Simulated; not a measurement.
# Relaxing random alloy of the monoclinic HfO2-TiO2 line, x = 0.25 (96 atoms), part 3 of 4

How does random alloy of the monoclinic HfO2-TiO2 line, x = 0.25 (96 atoms) relax, and what do bonds, charges and levels look like afterwards?

Kohn-Sham DFT, PBE, PAW (set soft_2), plane waves.

The cell: 24 Hf, 64 O and 8 Ti. The host structure and its lattice constant were typed by rule, without a check against the phase diagram. Spin–orbit coupling is left out.

So far. Step 3 (Cell and atoms relaxed): The relaxation changed the energy by -45.9 meV/atom, and atoms moved by 0.13 Å r.m.s., 0.34 Å at most.

**5. Single point at the relaxed geometry**

One more single point at the end of the walk gives the fuller output and checks the residual forces.

Contents of input.yaml:

```yaml
crystal:
  lattice:
    - [10.19226, -0.01751, -0.00186]
    - [-0.01768, 10.26337, -0.02337]
    - [-1.76118, -0.0206, 10.50202]
  atoms:
    - { symbol: Hf, position: [0.14047, 0.01445, 0.1003] }
    - { symbol: Hf, position: [0.36351, 0.2697, 0.14695] }
    - { symbol: Hf, position: [0.36885, 0.47694, 0.40328] }
    - { symbol: Hf, position: [0.1397, 0.22668, 0.35724] }
    [... 86 atom lines left out ...]
    - { symbol: O, position: [0.96626, 0.83489, 0.81228] }
    - { symbol: O, position: [0.53248, 0.5899, 0.92749] }
    - { symbol: O, position: [0.73001, 0.87488, 0.72868] }
    - { symbol: O, position: [0.78032, 0.63808, 0.52216] }
    - { symbol: O, position: [0.77228, 0.62187, 0.76047] }
    - { symbol: O, position: [0.72063, 0.87115, 0.98124] }
kpoints:
  mp_grid: { grid: [2, 2, 2] }
hamiltonian:
  xc: pbe
scf:
  occupations: { method: fermi_dirac, width: 0.025 }
output:
  forces: true
  stress: true
  populations: true
  dos:
    method: { smearing: { sigma: 0.08 } }
    de: 0.05
    projected: { site_lists: { Hf: [Hf], O: [O], Ti: [Ti] } }
  eigenvalues: true
  write_density: true
  write_potential: true
  volumetric_format: npy
```

Launch:

```bash
> dft run input.yaml --threads 6 --pin off --max-ram 102400MiB --backend cuda --events-out ev --progress --plain --runs-dir out
```

Numbers of over 12 decimals in the logs are rounded to 6 here.

What it wrote:

```text
[...]
GPU FFT provider: cuFFT
GPU libraries: cuBLAS 13.8.2, cuFFT 12.4.0, cuSOLVER 12.3.4
Crystal: 96 atoms, lattice volume = 1098.542 Å³
Basis set: ecut = 420 eV, 21479 PW (Γ), exchange–correlation on 144×144×144 points (8 copies of the dense FFT grid, shifted against one another)
Bands: 663, of which v1, the nominal top of the filled ones, is band 552 counted from 1 (551 counted from 0)
Symmetry: 1 space group operations
[...]
k-points: 8
[...]
GPU buffer pool allocated for 373248 grid points (all kernels)
[...]
SCF iter   1: F=—  HF=-433787.332926 eV  |F-HF|=—  |Δ(HF+E_count)|=         —  Δρ=3.98e-3  dr2=2.00e-1  ethr=1.77e-3  ⟨swp⟩=5.0  Hψ=15947  notcnv=0  defer=578
[...]
SCF iter  11: F=-433787.325449 eV  HF=-433787.325449 eV  |F-HF|=1.26e-8  |Δ(HF+E_count)|=   2.74e-8  Δρ=1.37e-6  dr2=2.42e-8  ethr=9.06e-12  ⟨swp⟩=15.0  Hψ=51006  notcnv=0
SCF 1 converged in 11 iterations: F = -433787.325449 eV  dr2 = 2.42e-8
[...]
SCF converged after 11 iterations
Free energy (F): -433787.325449 eV
[...]
Internal energy: -433787.325449 eV  (E = F + TS)
E sigma→0 (E₀):  -433787.325449 eV
Fermi energy:    13.991130 eV
[...]
--- Forces (eV/Å), atoms counted from 1 ---
  atom   1  Hf    -0.00165314    -0.00199623     0.00450081
  atom   2  Hf     0.00172094    -0.00270301    -0.00059999
  atom   3  Hf     0.00257740     0.00270120    -0.00372872
  atom   4  Hf    -0.00212424    -0.00371827     0.00023466
  atom   5  O     -0.00051505    -0.00014363     0.00085442
  atom   6  O      0.00096505     0.00138979    -0.00108041
  atom   7  O     -0.00069637     0.00145726    -0.00064275
  atom   8  O     -0.00192566     0.00070494     0.00021262
  atom   9  O     -0.00048975     0.00050705    -0.00087583
  atom  10  O      0.00031172    -0.00022346     0.00072253
  atom  11  O      0.00010880    -0.00025853     0.00129795
  atom  12  O      0.00175187     0.00063929     0.00037490
  atom  13  Ti    -0.00280491    -0.00587391     0.00122899
  atom  14  Hf    -0.00117981    -0.00014653     0.00154422
[...]
atom  95  O     -0.00003845     0.00268178    -0.00142261
  atom  96  O     -0.00038524    -0.00045007    -0.00131718
  max |Σ_I F_I| component: 1.33e-5 eV/Å
--- Stress (GPa, compression-positive) ---
        0.013138       0.001257       0.003199
        0.001257       0.016623      -0.006878
        0.003199      -0.006878       0.041775
  P = ⅓ Tr σ = 0.0238 GPa (0.238 kbar)
--- Band table (eV; the first three rows and the last of 8) ---
[...]
--- Löwdin populations: 96 sites ---
  site symbol       q [e]
     0     Hf     24.5713
     1     Hf     24.5681
     2     Hf     24.5835
[...]
95      O      6.6903
  spilling = 0.002669 (of n_electrons = 1104.000000)
```

Elapsed: 12 s, on 1 × NVIDIA H100 80GB HBM3 with 6 threads of AMD EPYC 7R13 (Zen 3), shared host; peak memory 2.9 GiB; 21 s of CPU time.

That memory is the host's; the program planned up to 19.9 GiB on the GPU.

Numbers from this run:

| Property | Result |
| --- | --- |
| free energy | -433787.3254 eV |
| free energy per atom | -4518.6180 eV/atom |
| SCF cycles | 11 |
| pressure | 0.02385 GPa |
| r.m.s. force component | 0.00191 eV/Å |
| longest force | 0.00882 eV/Å |
| Fermi energy | 13.99 eV |
| gap (highest filled to lowest empty level) | 2.699 eV |
| spilling of the projection | 0.002669 |

Löwdin charges by element and coordination (they lack the spilled electrons, 0.031 e an atom on average):

| element | coordination | atoms | mean charge (e) | spread | least | most |
| --- | --- | --- | --- | --- | --- | --- |
| Hf | all | 24 | 1.42 | 0.0083 | 1.41 | 1.44 |
| O | all | 64 | -0.660 | 0.0303 | -0.708 | -0.595 |
| O | 3 | 32 | -0.632 | 0.0144 | -0.657 | -0.595 |
| O | 4 | 32 | -0.688 | 0.0079 | -0.708 | -0.667 |
| Ti | all | 8 | 1.38 | 0.0061 | 1.37 | 1.39 |

Density of states as counts of states in windows of 1 eV (from the Fermi level), total and the larger projections:

| from (eV) | to (eV) | total | O p | Hf d | Ti d | O s | Hf f |
| --- | --- | --- | --- | --- | --- | --- | --- |
| -18 | -17 | 88.9 | 0.3 | 7.6 | 1.7 | 74.7 | 0.5 |
| -17 | -12 | 0.0 | 0.0 | 0.0 | 0.0 | 0.0 | 0.0 |
| -12 | -11 | 336.0 | 1.1 | 0.1 | 0.0 | 0.4 | 334.2 |
| -11 | -7 | 0.0 | 0.0 | 0.0 | 0.0 | 0.0 | 0.0 |
| -7 | -6 | 21.1 | 14.6 | 3.8 | 0.8 | 0.2 | 0.1 |
| -6 | -5 | 84.4 | 60.2 | 15.2 | 5.0 | 0.6 | 0.2 |
| -5 | -4 | 69.2 | 53.5 | 8.5 | 3.6 | 0.8 | 0.2 |
| -4 | -3 | 78.1 | 64.2 | 7.1 | 3.5 | 0.8 | 0.3 |
| -3 | -2 | 98.2 | 87.3 | 5.2 | 2.7 | 0.5 | 0.3 |
| -2 | -1 | 33.0 | 31.0 | 0.9 | 0.4 | 0.1 | 0.1 |
| -1 | 1 | 0.0 | 0.0 | 0.0 | 0.0 | 0.0 | 0.0 |
| 1 | 2 | 24.4 | 2.7 | 1.1 | 19.9 | 0.2 | 0.0 |
| 2 | 3 | 26.6 | 4.0 | 2.4 | 18.8 | 0.7 | 0.0 |
| 3 | 4 | 48.7 | 6.9 | 24.8 | 13.6 | 1.5 | 0.0 |

Between -26 and -18 eV lie 39 more states.

The stored curve holds about 848 of the 1104 electrons; the rest, give or take the few that broadening carries across the Fermi level, lie in deeper levels below its range.

The levels nearest the highest filled one (over half full), pooled over k-points and spins:

| level less the highest filled one (eV) | occupation |
| --- | --- |
| -0.104 | 2 |
| -0.0887 | 2 |
| -0.0823 | 2 |
| -0.0667 | 2 |
| -0.0057 | 2 |
| 0 | 2 |
| 2.70 | 0 |
| 2.70 | 0 |
| 2.71 | 0 |
| 2.72 | 0 |
| 2.73 | 0 |
| 2.74 | 0 |

Valence density in the bc plane at fractional x = 0.125, with atoms of Hf and Ti within 0.2 Å of it. It is the smooth field of the valence electrons, not physical close to the nuclei.

Ten steps, logarithmic in the rise over the least value, from '_' (0 e/Å³) to '@' (27 e/Å³), each cell a mean:
```
..........________........____....::....______..::::::..__
__........--====--......________..::::::----::..::::::..__
____....--**%%%%**--..__________......--**##**--......____
______..--##@@@@##--________________..==######==..________
________::++####++::________________..--++**++::__________
________..::----..........__________....::::..____________
______........______........______........________....____
----::..::....________......--====::......________........
****++::....____________..::**####++::..____________....==
####**--..________________::**####++::________________::++
****==..__________________..--++++--..________________..--
::::....______________________........____________....__..
__..............____....______..::::::................____
__......::--++++--....________....::::--++++==::......____
____....--##@@%%**::____________....::++%%@@##==..________
______..==%%@@@@##--________________::**@@@@%%++..________
________::++####++..________________..==**##**--__________
________..::--::........____________....::::::..__________
____..........______......__................____......____
==--::..::....________....::==++==::......________......--
%%%%++::....____________..++%%@@%%++::..____________..==##
@@@@**::________________::++%%@@%%++::______________..++%%
%%##++..________________..--**##**--..______________..--**
----::..____________........::::::....__________........::
```
Columns run along b (10.3 Å), rows up along c (10.6 Å). Atoms in or near the plane, at fractional coordinates: Hf at (0.01, 0.10), Hf at (0.23, 0.36), Ti at (0.03, 0.60), Hf at (0.23, 0.85), Hf at (0.53, 0.11), Hf at (0.73, 0.36), Ti at (0.54, 0.61), Ti at (0.73, 0.85).

Electrostatic potential energy in the bc plane at fractional x = 0.125, with atoms of Hf and Ti within 0.2 Å of it. With pseudopotentials it is smooth inside the atoms' cores, unlike the true potential.

Values in eV, 13 rows by 16 columns, each cell a mean:
```
 15  15  11   2   4  14  17  17  16  15  13   5   8  14  15  16
 18  14  -6 -24 -23   3  17  18  18  15  -2 -24 -19   8  18  19
 17  15   1 -18 -15   8  17  18  17  16   4 -15 -11  11  18  18
 11  13  14  12  13  16  17  14   7  10  14  13  15  17  17  15
-20  -9  12  17  18  19  16  -2 -23 -16   9  17  19  19  15  -4
-23 -12  12  17  18  19  16   0 -19 -12  10  17  18  18  15  -7
  9  12  14  12  13  17  18  16  12  13  14  12  13  17  17  14
 18  15   1 -17 -12  10  18  19  18  14   1 -18 -13   9  17  18
 17  13  -9 -24 -22   5  17  18  18  14  -7 -24 -22   5  17  18
 15  15  10  -1   3  14  17  16  14  14  10   1   4  14  17  16
 -7   5  14  17  17  18  15   1 -11  -1  13  17  18  18  14   2
-24 -14  12  18  18  18  11 -16 -25 -19   9  17  19  18   8 -21
-14   0  14  16  17  18  15   3  -9   1  14  17  18  18  13  -5
```
Columns run along b (10.3 Å; values clipped at the 3rd and 97th percentile), rows up along c (10.6 Å). Atoms in or near the plane, at fractional coordinates: Hf at (0.01, 0.10), Hf at (0.23, 0.36), Ti at (0.03, 0.60), Hf at (0.23, 0.85), Hf at (0.53, 0.11), Hf at (0.73, 0.36), Ti at (0.54, 0.61), Ti at (0.73, 0.85).

Mean Löwdin charges: Hf +1.42, O -0.66, Ti +1.38 e. The largest share in the top eV of filled states is O p (93 % of the projected weight), and in the lowest eV of empty states Ti d (80 % of the projected weight).

The surroundings of Ti37, one of the 8 Ti atoms, nearest first, numbered as they follow in the input and with coordinates relative to it.

| atom | x | y | z | distance (Å) | bonds | Löwdin charge (e) |
| --- | --- | --- | --- | --- | --- | --- |
| Ti37 | 0.00 | 0.00 | 0.00 | 0.00 | 7 | 1.39 |
| O41 | -1.17 | 1.32 | 0.64 | 1.87 | 3 | -0.59 |
| O66 | -1.50 | -1.21 | -0.34 | 1.96 | 3 | -0.63 |
| O32 | -0.64 | 0.55 | -1.84 | 2.03 | 3 | -0.63 |
| O21 | 0.70 | -1.49 | 1.27 | 2.08 | 4 | -0.70 |
| O46 | 1.61 | 0.98 | -0.88 | 2.08 | 4 | -0.69 |
| O47 | 1.03 | 1.00 | 1.66 | 2.20 | 4 | -0.70 |
| O12 | 1.25 | -1.72 | -1.31 | 2.50 | 4 | -0.69 |

The column of bonds counts only the pairs O-Hf within 2.82 Å, O-Ti within 2.98 Å; other neighbours, such as metal atoms beside each other in a compound, aren't counted, and periodic images can show an atom twice.

**6. K-mesh 3×3×3**

A denser mesh tests the sampling of the Brillouin zone.

input.yaml, as its differences from that of step 5:

```diff
@@ -8,3 +8,3 @@
 kpoints:
-  mp_grid: { grid: [2, 2, 2] }
+  mp_grid: { grid: [3, 3, 3] }
 hamiltonian:
@@ -22,4 +22 @@
   eigenvalues: true
-  write_density: true
-  write_potential: true
-  volumetric_format: npy
```

What it wrote:

```text
[...]
GPU FFT provider: cuFFT
GPU libraries: cuBLAS 13.8.2, cuFFT 12.4.0, cuSOLVER 12.3.4
Crystal: 96 atoms, lattice volume = 1098.542 Å³
Basis set: ecut = 420 eV, 21479 PW (Γ), exchange–correlation on 144×144×144 points (8 copies of the dense FFT grid, shifted against one another)
Bands: 663, of which v1, the nominal top of the filled ones, is band 552 counted from 1 (551 counted from 0)
Symmetry: 1 space group operations
[...]
k-points: 14 of 27 (time reversal used)
[...]
GPU buffer pool allocated for 373248 grid points (all kernels)
[...]
SCF iter   1: F=—  HF=-433787.333967 eV  |F-HF|=—  |Δ(HF+E_count)|=         —  Δρ=3.98e-3  dr2=2.00e-1  ethr=1.77e-3  ⟨swp⟩=5.0  Hψ=27891  notcnv=0  defer=993
[...]
SCF iter  10: F=—  HF=-433787.326184 eV  |F-HF|=—  |Δ(HF+E_count)|=   2.51e-7  Δρ=3.24e-6  dr2=1.34e-7  ethr=1.16e-10  ⟨swp⟩=2.0  Hψ=15210  notcnv=0  defer=1464
SCF iter  11: F=-433787.326184 eV  HF=-433787.326184 eV  |F-HF|=1.26e-8  |Δ(HF+E_count)|=   4.78e-8  Δρ=1.37e-6  dr2=2.41e-8  ethr=9.06e-12  ⟨swp⟩=9.0  Hψ=35319  notcnv=0
SCF 1 converged in 11 iterations: F = -433787.326184 eV  dr2 = 2.41e-8
[...]
SCF converged after 11 iterations
Free energy (F): -433787.326184 eV
[...]
Internal energy: -433787.326184 eV  (E = F + TS)
E sigma→0 (E₀):  -433787.326184 eV
Fermi energy:    13.987217 eV
[...]
Σ components = -433787.326184   (vs F -433787.326184, Δ=0.00e0)
--- Forces (eV/Å), atoms counted from 1 ---
  atom   1  Hf    -0.00170318    -0.00199314     0.00455122
  atom   2  Hf     0.00184007    -0.00272791    -0.00064076
  atom   3  Hf     0.00265246     0.00265296    -0.00378981
  atom   4  Hf    -0.00226784    -0.00371462     0.00022518
[...]
atom  96  O     -0.00036424    -0.00050551    -0.00127669
  max |Σ_I F_I| component: 1.13e-5 eV/Å
--- Stress (GPa, compression-positive) ---
        0.012848       0.001232       0.003824
        0.001232       0.018705      -0.006597
        0.003824      -0.006597       0.039760
  P = ⅓ Tr σ = 0.0238 GPa (0.238 kbar)
--- Band table (eV; the first three rows and the last of 14) ---
[...]
--- Löwdin populations: 96 sites ---
  site symbol       q [e]
     0     Hf     24.5713
     1     Hf     24.5681
     2     Hf     24.5835
[...]
95      O      6.6903
  spilling = 0.002669 (of n_electrons = 1104.000000)
```

Run time: 18 s. Hardware: 1 × NVIDIA H100 80GB HBM3 with 6 threads; peak memory 3 GiB.

That memory is the host's; the program planned up to 32.2 GiB on the GPU.

Geometry and reference: those of the single point at the relaxed geometry.

Forces differ from those of the single point at the relaxed geometry by 0.06 meV/Å r.m.s. It took 18 s and 11 cycles; the reference's time can't be set against it, since the two runs asked for unlike analyses.

**7. Coarser k-mesh (Γ alone)**

 Besides, the k-mesh goes from 2×2×2 to 1×1×1.

input.yaml, as its differences from that of step 6:

```diff
@@ -8,3 +8,3 @@
 kpoints:
-  mp_grid: { grid: [3, 3, 3] }
+  mp_grid: { grid: [1, 1, 1] }
 hamiltonian:
```

What it wrote:

```text
[...]
GPU FFT provider: cuFFT
GPU libraries: cuBLAS 13.8.2, cuFFT 12.4.0, cuSOLVER 12.3.4
Crystal: 96 atoms, lattice volume = 1098.542 Å³
Basis set: ecut = 420 eV, 21479 PW (Γ), exchange–correlation on 144×144×144 points (8 copies of the dense FFT grid, shifted against one another)
Bands: 663, of which v1, the nominal top of the filled ones, is band 552 counted from 1 (551 counted from 0)
Symmetry: 1 space group operations
[...]
k-points: 1
[...]
GPU buffer pool allocated for 373248 grid points (all kernels)
[...]
SCF iter   1: F=—  HF=-433787.098393 eV  |F-HF|=—  |Δ(HF+E_count)|=         —  Δρ=3.89e-3  dr2=1.90e-1  ethr=1.77e-3  ⟨swp⟩=5.0  Hψ=1990  notcnv=0  defer=74
[...]
SCF iter  10: F=—  HF=-433787.092656 eV  |F-HF|=—  |Δ(HF+E_count)|=   2.77e-7  Δρ=3.46e-6  dr2=1.52e-7  ethr=1.16e-10  ⟨swp⟩=2.0  Hψ=1089  notcnv=0  defer=102
SCF iter  11: F=-433787.092656 eV  HF=-433787.092656 eV  |F-HF|=1.32e-8  |Δ(HF+E_count)|=   4.69e-8  Δρ=1.39e-6  dr2=2.44e-8  ethr=9.06e-12  ⟨swp⟩=9.0  Hψ=2560  notcnv=0
SCF 1 converged in 11 iterations: F = -433787.092656 eV  dr2 = 2.44e-8
[...]
SCF converged after 11 iterations
Free energy (F): -433787.092656 eV
[...]
Internal energy: -433787.092656 eV  (E = F + TS)
E sigma→0 (E₀):  -433787.092656 eV
Fermi energy:    14.004745 eV
[...]
Σ components = -433787.092656   (vs F -433787.092656, Δ=0.00e0)
--- Forces (eV/Å), atoms counted from 1 ---
  atom   1  Hf    -0.01266456     0.00900612     0.00576630
  atom   2  Hf     0.00875295     0.01112450     0.00587132
  atom   3  Hf     0.01277799    -0.00555628     0.00420977
  atom   4  Hf    -0.01628478    -0.00736831     0.00046763
[...]
atom  96  O     -0.01067181     0.00694884    -0.00816366
  max |Σ_I F_I| component: 1.37e-5 eV/Å
--- Stress (GPa, compression-positive) ---
       -0.011797       0.001756      -0.050294
        0.001756      -0.031300      -0.009137
       -0.050294      -0.009137       0.213669
  P = ⅓ Tr σ = 0.0569 GPa (0.569 kbar)
--- Band table (eV) ---
[...]
--- Löwdin populations: 96 sites ---
  site symbol       q [e]
     0     Hf     24.5683
     1     Hf     24.5650
     2     Hf     24.5797
[...]
95      O      6.6920
  spilling = 0.002668 (of n_electrons = 1104.000000)
```

Elapsed: 5 s, on 1 × NVIDIA H100 80GB HBM3 with 6 threads; peak memory 1.2 GiB; 4.7 s of CPU time.

That memory is the host's; the program planned up to 4.5 GiB on the GPU.

Geometry and reference: those of the single point at the relaxed geometry.

Forces differ from those of the single point at the relaxed geometry by 7.8 meV/Å r.m.s.; the energy by +2.4 meV/atom and the pressure by +0.033 GPa.

(Part 3 of 4 ends here.)

[Logs are printed without paths, hosts, clocks, repeated set-up lines and the standing remarks that a program may print on its own settings, such as how far it seeks lower states.]

[Hosts, paths, dates, database ids (printed as entryN), source tags and the programs' standing remarks are cut or masked in the printed files.]
